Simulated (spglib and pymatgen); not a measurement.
## CeCu5Sn in Pnma

Space group Pnma (No. 62); a = 8.273 Å, b = 5.040 Å, c = 10.592 Å, α = 90.00°, β = 90.00°, γ = 90.00°

```
atom  site  symmetry       x       y       z
----  ----  --------  ------  ------  ------
Ce      4c       .m.  0.2446  0.2500  0.5587
Cu      8d         1  0.4315  0.0004  0.3131
Cu      4c       .m.  0.1810  0.2500  0.2424
Cu      4c       .m.  0.4365  0.2500  0.1076
Cu      4c       .m.  0.0815  0.2500  0.0162
Sn      4c       .m.  0.1401  0.7500  0.3607
```

Q: List all atoms of the conventional cell.

A: 28 atoms, in fractional coordinates:

```csv
atom,x,y,z
Ce,0.2446,0.2500,0.5587
Ce,0.2554,0.7500,0.0587
Ce,0.7446,0.2500,0.9413
Ce,0.7554,0.7500,0.4413
Cu,0.0685,0.5004,0.8131
Cu,0.0685,0.9996,0.8131
Cu,0.4315,0.0004,0.3131
Cu,0.4315,0.4996,0.3131
Cu,0.5685,0.5004,0.6869
Cu,0.5685,0.9996,0.6869
Cu,0.9315,0.0004,0.1869
Cu,0.9315,0.4996,0.1869
Cu,0.1810,0.2500,0.2424
Cu,0.3190,0.7500,0.7424
Cu,0.6810,0.2500,0.2576
Cu,0.8190,0.7500,0.7576
Cu,0.0635,0.7500,0.6076
Cu,0.4365,0.2500,0.1076
Cu,0.5635,0.7500,0.8924
Cu,0.9365,0.2500,0.3924
Cu,0.0815,0.2500,0.0162
Cu,0.4185,0.7500,0.5162
Cu,0.5815,0.2500,0.4838
Cu,0.9185,0.7500,0.9838
Sn,0.1401,0.7500,0.3607
Sn,0.3599,0.2500,0.8607
Sn,0.6401,0.7500,0.1393
Sn,0.8599,0.2500,0.6393
```

Structure: Materials Project mp-637204, relaxed with DFT. (spglib and pymatgen; tolerance 0.01 Å.)
